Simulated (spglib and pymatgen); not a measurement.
## Ce(AlZn)₂ in I4/mmm

```cif
data_Al4Ce2Zn4
_chemical_formula_sum 'Ce2 Al4 Zn4'
_space_group_name_H-M_alt 'I4/mmm'
_space_group_IT_number 139
_space_group_name_Hall '-I 4 2'
_cell_length_a 4.20135
_cell_length_b 4.20135
_cell_length_c 10.90125
_cell_angle_alpha 90.000
_cell_angle_beta 90.000
_cell_angle_gamma 90.000
loop_
_atom_site_label
_atom_site_type_symbol
_atom_site_symmetry_multiplicity
_atom_site_Wyckoff_symbol
_atom_site_fract_x
_atom_site_fract_y
_atom_site_fract_z
_atom_site_occupancy
Ce1 Ce 2 a 0.00000 0.00000 0.00000 1
Al1 Al 4 d 0.00000 0.50000 0.25000 1
Zn1 Zn 4 e 0.00000 0.00000 0.38773 1
```

**Question.** Do the factor-group analysis of the Γ-point phonons.

**Answer.** Point group 4/mmm, 5 atoms in the primitive cell, 15 modes. Γ = A1g + B1g + 2Eg + 3A2u + 3Eu. Acoustic: A2u + Eu. IR active: 2A2u + 2Eu. Raman active: A1g + B1g + 2Eg. Silent: none. (Labels as in phonopy's character tables, standard setting.)

**Question.** Which tensor components does the point group allow?

**Answer.** 
| Item | Result |
|---|---|
| Point group | 4/mmm |
| Centre of inversion | yes |
| Chiral (Sohncke) group | no |
| Spontaneous polarisation | forbidden |
| Dielectric tensor | 2 independent; non-zero ε11, ε22, ε33 |
| Piezoelectric tensor | all zero |
| Elastic tensor | 6 independent; non-zero C11, C12, C13, C22, C23, C33, C44, C55, C66 |

(Cartesian frame: a along x, b in the xy plane; Voigt indices.)

Coordinates from mp-3286 of the Materials Project (computed, not measured). Analysis: spglib and pymatgen, 0.01 Å.
